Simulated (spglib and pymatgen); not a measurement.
Space group P-3m1 (No. 164); a = 4.090 Å, b = 4.090 Å, c = 7.609 Å, α = 90.00°, β = 90.00°, γ = 120.00°

```
atom  site  symmetry       x       y       z
----  ----  --------  ------  ------  ------
Tm      1a      -3m.  0.0000  0.0000  0.0000
I       2d       3m.  0.3333  0.6667  0.2492
```

**Question.** Decompose the zone-centre vibrations into irreducible representations and say which are IR or Raman active.

**Answer.** Point group -3m, 3 atoms in the primitive cell, 9 modes. Γ = A1g + Eg + 2A2u + 2Eu. Acoustic: A2u + Eu. IR active: A2u + Eu. Raman active: A1g + Eg. Silent: none. (Labels as in phonopy's character tables, standard setting.)

Coordinates from mp-29671 of the Materials Project (computed, not measured). By spglib and pymatgen, symprec 0.01 Å.
